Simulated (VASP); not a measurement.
# Ni2N: structure and properties in VASP, part 6 of 7

Aim: relax Ni2N, then compute properties on the relaxed cell. The cell is generated by rule, not measured, and may not be a known phase. Left out of this account: at least 1 further run (relaxation: a spoilt try). The atoms of the start are displaced at random from the sites of a Pmmm cell.

VASP 6.6.1; BEEF-vdW, spin-polarised from a ferromagnetic start; plane waves and PAW (Ni, N); invented cell.

Still holding for the runs below: The k-mesh is coarse for a metal.

So far, pressure (GPa): step 2 (rough relaxation of the start cell) 0.196; step 4 (second relaxation) -0.0799; step 5 (single point with fields (BEEF-vdW)) -0.0825; step 6 (band structure (BEEF-vdW)) -0.0806; step 7 (density of states (BEEF-vdW)) -0.123.

### 8. Volume scan with BEEF-vdW, volume scale 0.94

An equation of state needs energies on both sides of the minimum, all on one mesh and cutoff.

Contents of INCAR:

```
SYSTEM = Ni2N
PREC = Accurate
ENCUT = 520
EDIFF = 1E-06
NELM = 100
ISMEAR = 0
SIGMA = 0.05
LREAL = .FALSE.
ALGO = Normal
GGA = BF
LUSE_VDW = .TRUE.
ZAB_VDW = -1.8867
LASPH = .TRUE.
NBANDS = 20
ISPIN = 2
MAGMOM = 1 1 0
LMAXMIX = 4
LORBIT = 11
LWAVE = .FALSE.
LCHARG = .FALSE.
ISIF = 2
```

Contents of POSCAR:

```
Ni2N
1.0
    3.5258850933      0.0000000000      0.0000000000
    0.0000000000      3.5258850933      0.0000000000
    0.0000000000      0.0000000000      2.8006664104
Ni N
2 1
Direct
    0.5000000000      0.0000000000      0.0000000000
    0.0000000000      0.5000000000      0.0000000000
    0.5000000000      0.5000000000      0.0000000000
```

Contents of KPOINTS:

```
Automatic mesh
0
Gamma
6 6 8
0 0 0
```

PAW data sets: Ni and N (PBE family, release 64).

On the command line:

```bash
$ mpirun -np 1 vasp_std
```

What it wrote:

```text
[... set-up lines as in an earlier step ...]
 entering main loop
       N       E                     dE             d eps       ncg     rms          rms(c)
DAV:   1     0.166648070525E+03    0.16665E+03   -0.12054E+04  4048   0.163E+03
DAV:   2    -0.116838240339E+00   -0.16676E+03   -0.15568E+03  4180   0.304E+02
DAV:   3    -0.143402513836E+02   -0.14223E+02   -0.13803E+02  4448   0.102E+02
DAV:   4    -0.146224209156E+02   -0.28217E+00   -0.28156E+00  4440   0.150E+01
DAV:   5    -0.146279805802E+02   -0.55597E-02   -0.55592E-02  4584   0.203E+00    0.230E+01
DAV:   6    -0.145733813494E+02    0.54599E-01   -0.26489E+01  5588   0.996E+01    0.214E+01
DAV:   7    -0.107408308947E+02    0.38326E+01   -0.12870E+01  4692   0.707E+01    0.723E+00
DAV:   8    -0.107162421380E+02    0.24589E-01   -0.79904E-01  4936   0.102E+01    0.302E+00
DAV:   9    -0.107162680869E+02   -0.25949E-04   -0.58122E-02  5484   0.280E+00    0.112E+00
DAV:  10    -0.107174323654E+02   -0.11643E-02   -0.62407E-03  4940   0.918E-01    0.311E-01
DAV:  11    -0.107178125773E+02   -0.38021E-03   -0.14404E-03  4828   0.367E-01    0.121E-01
DAV:  12    -0.107178694039E+02   -0.56827E-04   -0.22386E-04  4704   0.167E-01    0.575E-02
DAV:  13    -0.107178826118E+02   -0.13208E-04   -0.40091E-05  4476   0.723E-02    0.270E-02
DAV:  14    -0.107178873852E+02   -0.47734E-05   -0.57545E-06  4252   0.251E-02    0.787E-03
DAV:  15    -0.107178887052E+02   -0.13200E-05   -0.16878E-06  4052   0.173E-02    0.283E-03
DAV:  16    -0.107178889592E+02   -0.25398E-06   -0.37380E-07  2516   0.676E-03
   1 F= -.10717889E+02 E0= -.10716574E+02  d E =-.263006E-02  mag=    -0.0001
```

The job ended after 45 s (1 MPI rank of Intel Xeon 6975P-C (Granite Rapids), shared host; peak memory 0.35 GiB).

From OUTCAR (step 8):

```text
   ENCUT  =  520.0 eV  38.22 Ry    6.18 a.u.   6.56  6.56  5.21*2*pi/ulx,y,z

   NELECT =      25.0000    total number of electrons

 E-fermi :   6.1516

 spin component 1
 k-point     1 :       0.0000    0.0000    0.0000
  band No.  band energies     occupation
    ...
     10       4.7577      1.00000
     11       4.9021      1.00000
     12       5.2755      1.00000
     13       5.2755      1.00000
     14       5.5251      1.00000
     15       9.3033      0.00000
     16      14.1600      0.00000
     17      15.7592      0.00000
     18      15.7593      0.00000
     19      19.2146      0.00000
    ...

 k-point     2 :       0.1667    0.0000    0.0000
  band No.  band energies     occupation
    ...
     10       5.0231      1.00000
     11       5.0540      1.00000
     12       5.2396      1.00000
     13       5.6370      1.00000
     14       5.8458      1.00000
     15       9.8204      0.00000
     16      13.2129      0.00000
     17      15.6665      0.00000
     18      16.5272      0.00000
     19      20.1085      0.00000
    ...

Total vdW correction in eV:      4.3440588

  Total        3.2515747      3.2515747      0.6008114      0.0000000      0.0000000      0.0000000
  in kB      149.6258471    149.6258471     27.6471953      0.0000000      0.0000000      0.0000000
  external PRESSURE =     108.9662965 kB  Pullay stress =       0.0000000 kB

 POSITION                                       TOTAL-FORCE (eV/Angst)
 -----------------------------------------------------------------------------------
      1.76294      0.00000      0.00000         0.000000      0.000000      0.000000
      0.00000      1.76294      0.00000         0.000000      0.000000      0.000000
      1.76294      1.76294      0.00000         0.000000      0.000000      0.000000
 -----------------------------------------------------------------------------------
    total drift:                                0.000000     -0.000000     -0.000000

  FREE ENERGIE OF THE ION-ELECTRON SYSTEM (eV)
  ---------------------------------------------------
  free  energy   TOTEN  =       -10.7178889592 eV

  energy  without entropy=      -10.7152589028  energy(sigma->0) =      -10.71657393

Total vdW correction in eV:      4.3440521

[... 5 parts as in an earlier step ...]

[... 17 further parts left out ...]
```

The scan keeps the cell's shape and the fractional positions fixed.

Numbers from this step:

```yaml
scf_cycles: 16
bands: 20
irreducible_k_points: 50
free_energy_toten: -10.72 eV
energy_at_zero_smearing: -10.72 eV
fermi_energy: 6.152 eV
pressure: 10.90 GPa
```

The spin moment in the PAW sphere vanishes on all atoms.

The pressure here is 10.90 GPa.

### 9. Volume scan with BEEF-vdW, volume scale 0.96

INCAR is that of step 8.

Contents of POSCAR:

```
Ni2N
1.0
    3.5507160881      0.0000000000      0.0000000000
    0.0000000000      3.5507160881      0.0000000000
    0.0000000000      0.0000000000      2.8203900631
Ni N
2 1
Direct
    0.5000000000      0.0000000000      0.0000000000
    0.0000000000      0.5000000000      0.0000000000
    0.5000000000      0.5000000000      0.0000000000
```

KPOINTS is that of step 8.

On the command line:

```bash
$ mpirun -np 1 vasp_std
```

What it wrote:

```text
[... set-up lines as in an earlier step ...]
 entering main loop
       N       E                     dE             d eps       ncg     rms          rms(c)
DAV:   1     0.164879726026E+03    0.16488E+03   -0.12039E+04  4072   0.161E+03
DAV:   2     0.444851581310E-01   -0.16484E+03   -0.15438E+03  4132   0.303E+02
DAV:   3    -0.143381491199E+02   -0.14383E+02   -0.13964E+02  4420   0.102E+02
DAV:   4    -0.146369788932E+02   -0.29883E+00   -0.29803E+00  4496   0.154E+01
DAV:   5    -0.146426502554E+02   -0.56714E-02   -0.56710E-02  4580   0.205E+00    0.223E+01
DAV:   6    -0.147845399972E+02   -0.14189E+00   -0.26853E+01  5600   0.997E+01    0.218E+01
DAV:   7    -0.107727527398E+02    0.40118E+01   -0.13281E+01  4696   0.709E+01    0.695E+00
DAV:   8    -0.107547208666E+02    0.18032E-01   -0.82708E-01  4884   0.101E+01    0.299E+00
DAV:   9    -0.107549759831E+02   -0.25512E-03   -0.54954E-02  5536   0.275E+00    0.122E+00
DAV:  10    -0.107578192726E+02   -0.28433E-02   -0.78074E-03  5048   0.101E+00    0.376E-01
DAV:  11    -0.107586676613E+02   -0.84839E-03   -0.20193E-03  5124   0.463E-01    0.165E-01
DAV:  12    -0.107588965843E+02   -0.22892E-03   -0.49523E-04  4668   0.234E-01    0.605E-02
DAV:  13    -0.107589319426E+02   -0.35358E-04   -0.92185E-05  4620   0.102E-01    0.312E-02
DAV:  14    -0.107589410484E+02   -0.91058E-05   -0.16543E-05  4412   0.438E-02    0.981E-03
DAV:  15    -0.107589425915E+02   -0.15432E-05   -0.25068E-06  4108   0.193E-02    0.296E-03
DAV:  16    -0.107589429324E+02   -0.34088E-06   -0.39020E-07  2416   0.660E-03
   1 F= -.10758943E+02 E0= -.10757603E+02  d E =-.267916E-02  mag=    -0.0001
```

Wall time 46 s (1 MPI rank); peak memory 0.35 GiB.

Parts of OUTCAR (step 9):

```text
   ENCUT  =  520.0 eV  38.22 Ry    6.18 a.u.   6.60  6.60  5.24*2*pi/ulx,y,z

   NELECT =      25.0000    total number of electrons

 E-fermi :   5.8995

 spin component 1
 k-point     1 :       0.0000    0.0000    0.0000
  band No.  band energies     occupation
    ...
     10       4.5548      1.00000
     11       4.6922      1.00000
     12       5.0545      1.00000
     13       5.0545      1.00000
     14       5.2870      1.00000
     15       8.9392      0.00000
     16      13.7538      0.00000
     17      15.4200      0.00000
     18      15.4201      0.00000
     19      18.8471      0.00000
    ...

 k-point     2 :       0.1667    0.0000    0.0000
  band No.  band energies     occupation
    ...
     10       4.8130      1.00000
     11       4.8374      1.00000
     12       5.0201      1.00000
     13       5.3953      1.00000
     14       5.6100      1.00000
     15       9.4546      0.00000
     16      12.8552      0.00000
     17      15.3257      0.00000
     18      16.1340      0.00000
     19      19.7328      0.00000
    ...

Total vdW correction in eV:      4.3742206

  Total        2.0821029      2.0821029      0.3831543      0.0000000      0.0000000      0.0000000
  in kB       93.8148731     93.8148731     17.2640728      0.0000000      0.0000000      0.0000000
  external PRESSURE =      68.2979397 kB  Pullay stress =       0.0000000 kB

 POSITION                                       TOTAL-FORCE (eV/Angst)
 -----------------------------------------------------------------------------------
      1.77536      0.00000      0.00000         0.000000      0.000000      0.000000
      0.00000      1.77536      0.00000         0.000000      0.000000      0.000000
      1.77536      1.77536      0.00000         0.000000      0.000000      0.000000
 -----------------------------------------------------------------------------------
    total drift:                                0.000000     -0.000000     -0.000000

  FREE ENERGIE OF THE ION-ELECTRON SYSTEM (eV)
  ---------------------------------------------------
  free  energy   TOTEN  =       -10.7589429324 eV

  energy  without entropy=      -10.7562637741  energy(sigma->0) =      -10.75760335

Total vdW correction in eV:      4.3742107

 magnetization (x)
# of ion       s       p       d       tot
------------------------------------------
    1        0.000  -0.000  -0.000  -0.000
    2        0.000  -0.000  -0.000  -0.000
    3        0.000   0.000   0.000   0.000
--------------------------------------------------
tot          0.000   0.000  -0.000  -0.000

[... 4 parts as in an earlier step ...]

[... 17 further parts left out ...]
```

This step gave:

| Item | Value |
| --- | --- |
| free energy (TOTEN) | -10.76 eV |
| energy at zero smearing | -10.76 eV |
| Fermi energy | 5.899 eV |
| pressure | 6.830 GPa |

The pressure falls from 10.90 to 6.83 GPa.

The run ends at a pressure of 6.83 GPa.

### 10. Volume scan with BEEF-vdW, volume scale 0.98

INCAR is that of step 9.

Contents of POSCAR:

```
Ni2N
1.0
    3.5752045591      0.0000000000      0.0000000000
    0.0000000000      3.5752045591      0.0000000000
    0.0000000000      0.0000000000      2.8398416437
Ni N
2 1
Direct
    0.5000000000      0.0000000000      0.0000000000
    0.0000000000      0.5000000000      0.0000000000
    0.5000000000      0.5000000000      0.0000000000
```

KPOINTS is that of step 9.

On the command line:

```bash
$ mpirun -np 1 vasp_std
```

What it wrote:

```text
[... set-up lines as in an earlier step ...]
 entering main loop
       N       E                     dE             d eps       ncg     rms          rms(c)
DAV:   1     0.167807152635E+03    0.16781E+03   -0.11991E+04  4032   0.159E+03
DAV:   2     0.524111720527E+00   -0.16728E+03   -0.15654E+03  4108   0.305E+02
DAV:   3    -0.143200865375E+02   -0.14844E+02   -0.14388E+02  4456   0.103E+02
DAV:   4    -0.146353398318E+02   -0.31525E+00   -0.31471E+00  4440   0.159E+01
[...]
DAV:  14    -0.107821959683E+02   -0.18888E-04   -0.64239E-05  4840   0.779E-02    0.230E-02
DAV:  15    -0.107822006928E+02   -0.47244E-05   -0.11753E-05  4584   0.360E-02    0.678E-03
DAV:  16    -0.107822015881E+02   -0.89538E-06   -0.79503E-07  2728   0.110E-02
   1 F= -.10782202E+02 E0= -.10780818E+02  d E =-.276796E-02  mag=     0.0003
```

It took 46 s on 1 MPI rank; peak memory 0.34 GiB.

Parts of OUTCAR (step 10):

```text
  Total        0.9946200      0.9946200      0.1782653      0.0000000     -0.0000000     -0.0000000
  in kB       43.9007406     43.9007406      7.8683115      0.0000000     -0.0000000     -0.0000000
  external PRESSURE =      31.8899309 kB  Pullay stress =       0.0000000 kB

 POSITION                                       TOTAL-FORCE (eV/Angst)
 -----------------------------------------------------------------------------------
      1.78760      0.00000      0.00000         0.000000      0.000000      0.000000
      0.00000      1.78760      0.00000         0.000000      0.000000      0.000000
      1.78760      1.78760      0.00000         0.000000      0.000000      0.000000
 -----------------------------------------------------------------------------------
    total drift:                                0.000000     -0.000000     -0.000000

  FREE ENERGIE OF THE ION-ELECTRON SYSTEM (eV)
  ---------------------------------------------------
  free  energy   TOTEN  =       -10.7822015881 eV

  energy  without entropy=      -10.7794336273  energy(sigma->0) =      -10.78081761

 magnetization (x)
# of ion       s       p       d       tot
------------------------------------------
    1        0.000   0.000   0.000   0.000
    2        0.000   0.000   0.000   0.000
    3        0.000   0.000   0.000   0.000
--------------------------------------------------
tot          0.000   0.000   0.000   0.000

[... 1 part as in an earlier step ...]

[... 2 further parts left out ...]
[key lines of the parts left out:]
E-fermi :   5.6580
```

The pressure falls from 6.83 to 3.19 GPa.

The run ends at a pressure of 3.19 GPa.

### 11. Volume scan with BEEF-vdW, volume scale 1

INCAR is that of step 10.

Contents of POSCAR:

```
Ni2N
1.0
    3.5993620795      0.0000000000      0.0000000000
    0.0000000000      3.5993620795      0.0000000000
    0.0000000000      0.0000000000      2.8590303450
Ni N
2 1
Direct
    0.5000000000      0.0000000000      0.0000000000
    0.0000000000      0.5000000000      0.0000000000
    0.5000000000      0.5000000000      0.0000000000
```

KPOINTS is that of step 10.

On the command line:

```bash
$ mpirun -np 1 vasp_std
```

What it wrote:

```text
[... set-up lines as in an earlier step ...]
 entering main loop
       N       E                     dE             d eps       ncg     rms          rms(c)
[... 17 cycles as in an earlier step ...]
   1 F= -.10789478E+02 E0= -.10788044E+02  d E =-.286664E-02  mag=     0.0001
```

The job ended after 50 s (1 MPI rank; peak memory 0.35 GiB).

From OUTCAR (step 11):

```text
[... 7 parts as in an earlier step ...]

[... 1 further part left out ...]
[key lines of the parts left out:]
E-fermi :   5.4266
```

The pressure falls from 3.19 to -0.08 GPa, so it vanishes between these two volumes.

### 12. Volume scan with BEEF-vdW, volume scale 1.02

INCAR is that of step 11.

Contents of POSCAR:

```
Ni2N
1.0
    3.6231996092      0.0000000000      0.0000000000
    0.0000000000      3.6231996092      0.0000000000
    0.0000000000      0.0000000000      2.8779648726
Ni N
2 1
Direct
    0.5000000000      0.0000000000      0.0000000000
    0.0000000000      0.5000000000      0.0000000000
    0.5000000000      0.5000000000      0.0000000000
```

KPOINTS is that of step 11.

On the command line:

```bash
$ mpirun -np 1 vasp_std
```

What it wrote:

```text
[... set-up lines as in an earlier step ...]
 entering main loop
       N       E                     dE             d eps       ncg     rms          rms(c)
DAV:   1     0.166466960530E+03    0.16647E+03   -0.11985E+04  4024   0.157E+03
DAV:   2     0.791738220854E+00   -0.16568E+03   -0.15460E+03  4088   0.302E+02
DAV:   3    -0.142594306969E+02   -0.15051E+02   -0.14511E+02  4472   0.103E+02
DAV:   4    -0.145910135690E+02   -0.33158E+00   -0.33057E+00  4428   0.160E+01
[...]
DAV:  15    -0.107824804664E+02   -0.13648E-04   -0.36281E-05  4884   0.571E-02    0.971E-03
DAV:  16    -0.107824832743E+02   -0.28079E-05   -0.70957E-06  4360   0.254E-02    0.515E-03
DAV:  17    -0.107824837983E+02   -0.52400E-06   -0.57766E-07  2268   0.817E-03
   1 F= -.10782484E+02 E0= -.10780991E+02  d E =-.298500E-02  mag=     0.0003
```

Elapsed: 50 s, on 1 MPI rank; peak memory 0.35 GiB.

Parts of OUTCAR (step 12):

```text
  Total       -0.9651255     -0.9651255     -0.1937831      0.0000000     -0.0000000      0.0000000
  in kB      -40.9283617    -40.9283617     -8.2178164      0.0000000     -0.0000000      0.0000000
  external PRESSURE =     -30.0248466 kB  Pullay stress =       0.0000000 kB

 POSITION                                       TOTAL-FORCE (eV/Angst)
 -----------------------------------------------------------------------------------
      1.81160      0.00000      0.00000         0.000000      0.000000      0.000000
      0.00000      1.81160      0.00000         0.000000      0.000000      0.000000
      1.81160      1.81160      0.00000         0.000000      0.000000      0.000000
 -----------------------------------------------------------------------------------
    total drift:                                0.000000     -0.000000     -0.000000

  FREE ENERGIE OF THE ION-ELECTRON SYSTEM (eV)
  ---------------------------------------------------
  free  energy   TOTEN  =       -10.7824837983 eV

  energy  without entropy=      -10.7794987962  energy(sigma->0) =      -10.78099130

 magnetization (x)
# of ion       s       p       d       tot
------------------------------------------
    1       -0.000   0.000   0.000   0.000
    2       -0.000   0.000   0.000   0.000
    3        0.000   0.000   0.000   0.000
--------------------------------------------------
tot         -0.000   0.000   0.001   0.001

[... 1 part as in an earlier step ...]

[... 2 further parts left out ...]
[key lines of the parts left out:]
E-fermi :   5.2058
```

The pressure falls from -0.08 to -3.00 GPa.

The run ends at a pressure of -3.00 GPa.

### 13. Volume scan with BEEF-vdW, volume scale 1.04

INCAR is that of step 12.

Contents of POSCAR:

```
Ni2N
1.0
    3.6467275386      0.0000000000      0.0000000000
    0.0000000000      3.6467275386      0.0000000000
    0.0000000000      0.0000000000      2.8966534798
Ni N
2 1
Direct
    0.5000000000      0.0000000000      0.0000000000
    0.0000000000      0.5000000000      0.0000000000
    0.5000000000      0.5000000000      0.0000000000
```

KPOINTS is that of step 12.

On the command line:

```bash
$ mpirun -np 1 vasp_std
```

What it wrote:

```text
[... set-up lines as in an earlier step ...]
 entering main loop
       N       E                     dE             d eps       ncg     rms          rms(c)
DAV:   1     0.165394974417E+03    0.16539E+03   -0.11973E+04  4000   0.156E+03
DAV:   2     0.730762736749E+00   -0.16466E+03   -0.15427E+03  4140   0.298E+02
DAV:   3    -0.142174815598E+02   -0.14948E+02   -0.14450E+02  4472   0.102E+02
DAV:   4    -0.145515069189E+02   -0.33403E+00   -0.33328E+00  4408   0.160E+01
[...]
DAV:  16    -0.107628401409E+02   -0.72987E-05   -0.18718E-05  4836   0.411E-02    0.855E-03
DAV:  17    -0.107628419644E+02   -0.18235E-05   -0.37487E-06  4072   0.197E-02    0.397E-03
DAV:  18    -0.107628423991E+02   -0.43472E-06   -0.76095E-07  2300   0.879E-03
   1 F= -.10762842E+02 E0= -.10761307E+02  d E =-.307121E-02  mag=    -0.0000
```

Wall time 53 s (1 MPI rank); peak memory 0.35 GiB.

From OUTCAR (step 13):

```text
  Total       -1.8382298     -1.8382298     -0.3408451      0.0000000      0.0000000      0.0000000
  in kB      -76.4552293    -76.4552293    -14.1763527      0.0000000      0.0000000      0.0000000
  external PRESSURE =     -55.6956037 kB  Pullay stress =       0.0000000 kB

 POSITION                                       TOTAL-FORCE (eV/Angst)
 -----------------------------------------------------------------------------------
      1.82336      0.00000      0.00000         0.000000      0.000000      0.000000
      0.00000      1.82336      0.00000         0.000000      0.000000      0.000000
      1.82336      1.82336      0.00000         0.000000      0.000000      0.000000
 -----------------------------------------------------------------------------------
    total drift:                                0.000000     -0.000000     -0.000000

  FREE ENERGIE OF THE ION-ELECTRON SYSTEM (eV)
  ---------------------------------------------------
  free  energy   TOTEN  =       -10.7628423991 eV

  energy  without entropy=      -10.7597711887  energy(sigma->0) =      -10.76130679

[... 2 parts as in an earlier step ...]

[... 2 further parts left out ...]
[key lines of the parts left out:]
E-fermi :   4.9994
```

The pressure falls from -3.00 to -5.57 GPa.

The run ends at a pressure of -5.57 GPa.

(Part 6 of 7 ends here.)

[Lines on the potential files, build, host, timing and source positions are cut from VASP's logs without a mark.]

[Logs are printed without paths, hosts, clocks, repeated set-up lines and the standing remarks that a program may print on its own settings, such as how far it seeks lower states.]

[Hosts, paths, dates, database ids (printed as entryN), source tags and the programs' standing remarks are cut or masked in the printed files.]

[A measured line is paired with the nearest computed mode of its activity, which favours agreement.]

[In band tables of VASP the shares of atoms and orbitals are scaled to a sum of 1 inside the atoms' spheres.]
